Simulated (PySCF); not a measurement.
A structure optimised at PBE-D3(BJ)/def2-SVP, used in a PySCF frequency run:

```xyz
10

N      2.5497     0.2521     0.4088
C      1.4870    -0.1400     0.1101
C      0.1379    -0.5726    -0.2416
C     -0.9497     0.4707     0.1139
O     -2.2418    -0.0098    -0.1711
H      0.1078    -0.7908    -1.3319
H     -0.0950    -1.5245     0.2805
H     -0.9128     0.6715     1.2041
H     -0.7173     1.4339    -0.3995
H     -2.3480    -0.0246    -1.1399
```
Charge 0, spin multiplicity 1.

Task: Write its SMILES and formula.

Result: N#CCCO, C3H5NO

Task: What are its rotational constants (standard atomic weights)?

Result: 26.095, 2.2749, 2.1624 GHz
